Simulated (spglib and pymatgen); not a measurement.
# YCo₅ in P6/mmm

Space group P6/mmm (No. 191); a = 4.928 Å, b = 4.928 Å, c = 3.961 Å, α = 90.00°, β = 90.00°, γ = 120.00°

```tsv
atom	site	symmetry	x	y	z
Y	1a	6/mmm	0.0000	0.0000	0.0000
Co	2c	-6m2	0.3333	0.6667	0.0000
Co	3g	mmm	0.5000	0.5000	0.5000
```

**Question.** Decompose the zone-centre vibrations into irreducible representations and say which are IR or Raman active.

**Answer.** Point group 6/mmm, 6 atoms in the primitive cell, 18 modes. Γ = B1g + E2g + 3A2u + B1u + B2u + 4E1u + E2u. Acoustic: A2u + E1u. IR active: 2A2u + 3E1u. Raman active: E2g. Silent: B1g + B1u + B2u + E2u. (Labels as in phonopy's character tables, standard setting.)

The structure is the DFT-relaxed one (GGA, GGA+U or r2SCAN) of Materials Project entry mp-2827. Worked out with spglib and pymatgen to 0.01 Å.
